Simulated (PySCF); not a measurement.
PySCF input:

```python
from pyscf import gto, scf, mp, cc as ccmod

mol = gto.M(
    atom='''
    Al    0.08743083    0.01634629    0.06463959
    H    -0.35206385   -1.45883506   -0.37059039
    H    -0.78453698    1.24633333   -0.46972425
    ''',
    basis='cc-pvdz',
    charge=0,
    spin=1,
    verbose=4,
)

mf = scf.UHF(mol)
mf.conv_tol = 1e-10
mf.max_cycle = 100
mf.kernel()
mo, _, stable, _ = mf.stability(return_status=True)
if not stable:
    mf.kernel(mf.make_rdm1(mo, mf.mo_occ))
mp2 = mp.MP2(mf, frozen=5).run()
cc = ccmod.CCSD(mf, frozen=5)
cc.max_cycle = 100
cc.kernel()
et = cc.ccsd_t()
print(f'E(CCSD(T)) = {cc.e_tot + et:.9f}')
```

Question: Which total energy does the run end on?

Answer: -243.10201 Eh (CCSD(T)/cc-pVDZ).
